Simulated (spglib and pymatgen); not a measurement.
Ho(CoSi)$_{2}$: one structure

An unreduced description of a crystal follows.

```xyz
5
Lattice="-3.8409 0.0000 0.0000 -1.9204 -1.9204 4.8337 -3.8409 3.8409 0.0000" Properties=species:S:1:pos:R:3 pbc="T T T"
Co    -6.5798     1.9934     3.9452
Co    -4.6594     0.0730     3.9452
Ho    -2.7390     0.0730     1.5284
Si    -4.6594     1.9934     0.2856
Si    -4.6594     1.9934     2.7711
```

**Question.** Find the space group, the conventional cell and the occupied Wyckoff positions.

**Answer.** Tetragonal, point group 4/mmm, Pearson symbol tI10; the primitive cell holds 5 atoms. Sites, in one of the equivalent choices of origin:

Space group I4/mmm (No. 139); a = 3.841 Å, b = 3.841 Å, c = 9.667 Å, α = 90.00°, β = 90.00°, γ = 90.00°

```
atom  site  symmetry       x       y       z
----  ----  --------  ------  ------  ------
Ho      2a     4/mmm  0.0000  0.0000  0.0000
Co      4d      -4m2  0.0000  0.5000  0.2500
Si      4e       4mm  0.0000  0.0000  0.3714
```

Structure: Materials Project mp-5835, relaxed with DFT. Analysis: spglib and pymatgen, 0.01 Å.
